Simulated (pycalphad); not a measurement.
CALPHAD calculation (pycalphad, COST 507 light-alloy database (1999)), 1 atm. The data set is of 1999 and partly superseded. Phase fractions are per mole of atoms.

**Question.** Give the equilibrium state of Sn-44.37Al-16.75Zn (wt.%) at 550 K.

**Answer.** fcc, fraction 0.798, with 81.7 Al, 18.2 Zn wt.%; liquid, fraction 0.202, with 0.97 Al, 15.0 Zn wt.%.

**Question.** Give the equilibrium state of Sn-44.37Al-16.75Zn (wt.%) at 500 K.

**Answer.** fcc, fraction 0.797, with 83.0 Al, 17.0 Zn wt.%; liquid, fraction 0.186, with 0.47 Al, 11.6 Zn wt.%; hcp (Zn), fraction 0.018, with 0.38 Al, 99.48 Zn wt.%.
